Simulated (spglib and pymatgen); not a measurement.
Space group P4/mbm (No. 127); a = 7.575 Å, b = 7.575 Å, c = 3.541 Å, α = 90.00°, β = 90.00°, γ = 90.00°

```csv
atom,site,symmetry,x,y,z
Ce,4h,m.2m,0.3318,0.1682,0.5000
Mg,2a,4/m..,0.0000,0.0000,0.0000
Ni,4g,m.2m,0.1282,0.3718,0.0000
```

Describe the stacking of atomic layers parallel to (100) and the surface mesh of an ideal cut.

Surface mesh 3.541 Å × 7.575 Å, angle 90.0°, area 26.82 Å². The stacking repeats (up to a lateral shift) every 7.575 Å. Layers (atoms within 0.1 Å grouped), per mesh:

```tsv
layer	height (Å)	atoms	gap to next (Å)
1	0.00	Ce	0.30
2	0.30	Ni	0.97
3	1.27	Mg	0.97
4	2.25	Ni	0.30
5	2.55	Ce	1.24
6	3.79	Ce	0.30
7	4.09	Ni	0.97
8	5.06	Mg	0.97
9	6.03	Ni	0.30
10	6.34	Ce	1.24
```

The structure is the DFT-relaxed one (GGA, GGA+U or r2SCAN) of Materials Project entry mp-19910. By spglib and pymatgen, symprec 0.01 Å.
